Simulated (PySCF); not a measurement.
Gas-phase reaction: BBr3 + HBr ⇌ 2 Br2 + BH

Method: PySCF energies plus ideal-gas RRHO corrections (1 bar). † marks an energy on the PBE0/def2-TZVP geometry and frequencies; other levels use their own. CCSD(T) freezes the core. 6-31G* has spherical d functions here. All species are closed-shell singlets. B3LYP is the form with VWN-RPA correlation. Br: all electrons, no relativistic terms. CCSD(T) isn't extrapolated to the basis-set limit.

PBE0/def2-QZVP† gives ΔH°(298 K) = 772 kJ.

Task: What do CCSD(T)/def2-TZVPP†, B3LYP/6-31G*, PBE/def2-SVP give?

Result: CCSD(T)/def2-TZVPP†: 760 kJ; B3LYP/6-31G*: 741 kJ; PBE/def2-SVP: 806 kJ. For scale, ΔH°(298 K) is 772 kJ at this level, 758 kJ at ωB97M-V/def2-TZVP†, and runs from 647 to 851 kJ over the 20 levels computed.
